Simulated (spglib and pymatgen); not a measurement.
AlH2PbO2F3 structure problem

Space group P-1 (No. 2); a = 5.0816 Å, b = 6.3966 Å, c = 6.9234 Å, α = 74.52°, β = 89.61°, γ = 72.38°

| atom | site | symmetry | x | y | z |
|---|---|---|---|---|---|
| Al | 2i | 1 | 0.8382 | 0.1853 | 0.3260 |
| H | 2i | 1 | 0.2661 | 0.1857 | 0.5231 |
| H | 2i | 1 | 0.2684 | 0.1442 | 0.1379 |
| Pb | 2i | 1 | 0.2044 | 0.6890 | 0.1934 |
| O | 2i | 1 | 0.0992 | 0.1362 | 0.5473 |
| O | 2i | 1 | 0.0956 | 0.1031 | 0.1370 |
| F | 2i | 1 | 0.5712 | 0.2060 | 0.1369 |
| F | 2i | 1 | 0.5553 | 0.2602 | 0.4886 |
| F | 2i | 1 | 0.1880 | 0.5144 | 0.7715 |

Problem. List the strongest reflections for Cu Kα radiation (λ = 1.54184 Å).

Solution. Simulated powder pattern, Cu Kα, λ = 1.54184 Å (kinematic, ideal powder, no thermal factors, no anomalous dispersion; the 30 strongest lines at most, above 1 %, up to 2θ = 90°):

```tsv
2θ (°)	I/Imax (%)	hkl
13.31	13	(001)
17.17	33	(011)
18.38	16	(100)
19.85	100	(110)
21.86	51	(-1 0 1)
22.37	39	(111)
22.85	48	(0 -1 1)
23.63	26	(101)
26.81	32	(002)
26.90	42	(012)
27.37	52	(1 -1 0)
29.72	34	(021)
30.36	20	(120)
30.53	30	(020)
33.94	32	(102)
34.26	27	(-1 1 2)
35.53	16	(210)
35.78	25	(122)
35.80	23	(1 1 -2)
37.25	14	(200)
38.56	17	(2 1 -1)
40.70	21	(003)
40.76	17	(221)
42.79	18	(131)
43.84	14	(023)
44.24	29	(212)
44.57	27	(-2 0 2)
46.28	13	(1 -2 1)
49.90	16	(1 3 -1)
52.90	12	(014)
```

Coordinates from mp-643387 of the Materials Project (computed, not measured). Analysis: spglib and pymatgen, 0.01 Å.
